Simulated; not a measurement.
Molecule: C4H5FO, charge 0, multiplicity 1. 
Structure (B3LYP-D3(BJ)/def2-TZVP minimum search):
```
C
C 1 1.3194
F 1 1.3372 2 127.76
H 2 1.0784 1 127.20 3 0.00
C 1 1.4945 2 112.67 4 -180.00
H 5 1.0970 1 112.10 2 -119.16
H 5 1.0970 6 108.01 1 123.99
O 5 1.4224 6 110.58 7 121.13
C 8 1.4397 5 110.58 6 120.21
H 9 1.0961 8 109.05 5 -121.26
H 9 1.0961 10 107.80 8 118.26
```

Total electronic energies in hartree. Valence correlation only, unless marked. No spin-orbit coupling. Non-relativistic. Basis-set limits of correlation are two-point, X^-3; Hartree-Fock from the larger set. The bracket is a focal-point correction in the basis named.

| level | program | energy (Eh) |
|---|---|---|
| r2SCAN-D3(BJ)/def2-TZVPD | unnamed code + dftd3 | -330.41874 |
| r2SCAN-D4/def2-TZVPD | unnamed code + dftd4 | -330.41853 |
| B3LYP/def2-TZVPD | unnamed code | ___ |
| PBE0-D3(BJ)/def2-TZVPD | unnamed code + dftd3 | ___ |
| PBE0/def2-TZVP | unnamed code | -330.22597 |
| B2PLYP/def2-TZVPD | unnamed code | -330.34331 |
| MP2/cc-pwCVTZ | unnamed code | -329.90420 |
| SCS-MP2/aug-cc-pVDZ | unnamed code | -329.59794 |
| RI-MP2/CBS(cc-pVTZ,cc-pVQZ)+[CCSD(T)-MP2]/cc-pVTZ | unnamed code | -330.1243 |

Q: What belongs in the gaps?

A: 
- B3LYP/def2-TZVPD, energy (Eh): -330.59157
- PBE0-D3(BJ)/def2-TZVPD, energy (Eh): -330.23459
